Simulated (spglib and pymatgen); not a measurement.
# HfPbS3: a form to analyse

```
CELL_PARAMETERS angstrom
      9.13466     0.00000     0.00000
      0.00000     3.76010     0.00000
      0.00000     0.00000    14.04024
ATOMIC_POSITIONS crystal
  Hf 0.66462 0.25000 0.45076
  Hf 0.33538 0.75000 0.54924
  Hf 0.83538 0.75000 0.95076
  Hf 0.16462 0.25000 0.04924
  Pb 0.02240 0.25000 0.67365
  Pb 0.97760 0.75000 0.32635
  Pb 0.47760 0.75000 0.17365
  Pb 0.52240 0.25000 0.82635
  S  0.51074 0.25000 0.60374
  S  0.48926 0.75000 0.39626
  S  0.98926 0.75000 0.10374
  S  0.01074 0.25000 0.89626
  S  0.67212 0.25000 0.00885
  S  0.32788 0.75000 0.99115
  S  0.82788 0.75000 0.50885
  S  0.17212 0.25000 0.49115
  S  0.73005 0.75000 0.78696
  S  0.26995 0.25000 0.21304
  S  0.76995 0.25000 0.28696
  S  0.23005 0.75000 0.71304
```

Question: Give the reciprocal lattice vectors (with 2π) and the volume of the Brillouin zone.

Answer: rows in 1/Å:
```
0.6878  0.0000  0.0000
0.0000  1.6710  0.0000
0.0000  0.0000  0.4475
```

Zone volume 0.5144 Å⁻³.

Question: How many irreducible k-points remain of a Γ-centred 4×6×2 mesh, with time reversal?

Answer: 24 of 48.

Structure: Materials Project mp-22147, relaxed with DFT. Analysis: spglib and pymatgen, 0.01 Å.
